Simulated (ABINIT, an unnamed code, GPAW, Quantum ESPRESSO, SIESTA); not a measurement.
**One structure in several programs: NaMg6Al (P1, 8 atoms in the cell)**

Self-consistent single point.

```yaml
crystal:
  lattice:
    - [5.11332, 0.00000, 0.00000]
    - [0.00000, 3.19550, 5.58166]
    - [0.00000, -3.19550, 5.58166]
  atoms:
    - { symbol: Na, position: [0.49883, 0.66208, 0.66830] }
    - { symbol: Mg, position: [0.50416, 0.66736, 0.16296] }
    - { symbol: Mg, position: [0.49977, 0.16982, 0.66740] }
    - { symbol: Mg, position: [0.99216, 0.83686, 0.32620] }
    - { symbol: Mg, position: [0.99640, 0.32944, 0.84047] }
    - { symbol: Mg, position: [0.99748, 0.33053, 0.33147] }
    - { symbol: Mg, position: [0.00505, 0.83572, 0.83642] }
    - { symbol: Al, position: [0.50614, 0.16818, 0.16676] }
```

Shared settings, as the unnamed code writes them: kpoints.mp_grid.grid = 3 3 3; scf.occupations.method = gaussian; scf.occupations.width = 0.0073 Ry. Potentials and cutoffs stand in the table.

```csv
code,model,pressure (GPa),largest force (eV/Å),cutoff
Quantum ESPRESSO,"LDA (PZ), GBRV 1.5 ultrasoft (LDA) pseudopotentials",-1.85,0.205,40 Ry
unnamed code,"LDA (PW92), PAW files made with PBE",-1.85,0.204,default
SIESTA,"LDA PW92, numerical atomic orbitals DZP, PseudoDojo LDA standard norm-conserving potentials (rewritten from UPF to PSML)",0.66,0.278,grid 300 Ry
GPAW,"LDA (Perdew-Wang 92), GPAW PAW datasets LDA (gpaw-data 1.0.1)",-1.83,0.203,800 eV
ABINIT,"LDA (PW92), norm-conserving pseudopotentials (PseudoDojo nc-sr-04 LDA standard)",-1.80,0.205,1197 eV
```

Size of the force on each atom (eV/Å): Sizes of forces hide their directions.

```
code                Na1    Mg2    Mg3    Mg4    Mg5    Mg6    Mg7    Al8
----------------  -----  -----  -----  -----  -----  -----  -----  -----
Quantum ESPRESSO  0.115  0.087  0.115  0.205  0.129  0.138  0.088  0.115
unnamed           0.114  0.086  0.113  0.204  0.128  0.138  0.089  0.115
SIESTA            0.133  0.131  0.118  0.278  0.141  0.162  0.203  0.163
GPAW              0.115  0.086  0.114  0.203  0.127  0.137  0.089  0.115
ABINIT            0.114  0.087  0.114  0.205  0.129  0.139  0.091  0.116
```

The spread over the programs that give each value: pressure within 2.51 GPa; largest force within 0.075 eV/Å.

SIESTA uses small atom-centred bases, whose incompleteness enters pressures, forces and empty levels differently from a plane-wave cutoff. The unnamed code's pressure is given at a fixed set of plane waves, as the other plane-wave codes print theirs. The same LDA comes in different parametrisations, which differ slightly. In the pressure, SIESTA (by 2.50) lies more than 1 GPa from the median of the plane-wave programs. In the force vectors, SIESTA (by 0.122) lies more than 0.08 eV/Å from the median of the plane-wave programs.

The shared mesh is coarse (it stands for a supercell whose shortest vector is 15 Å), so the values are not converged in it.

The starting cell comes from a database of computed structures (which also holds hypothetical and non-ambient phases and stackings), without a prior relaxation at this level. Its atoms were displaced at random from the sites of space group no. 38.

Left out of this page: CP2K (unsound by tests on forces, stress, charge or solver warnings).

Keys are those of the unnamed code.
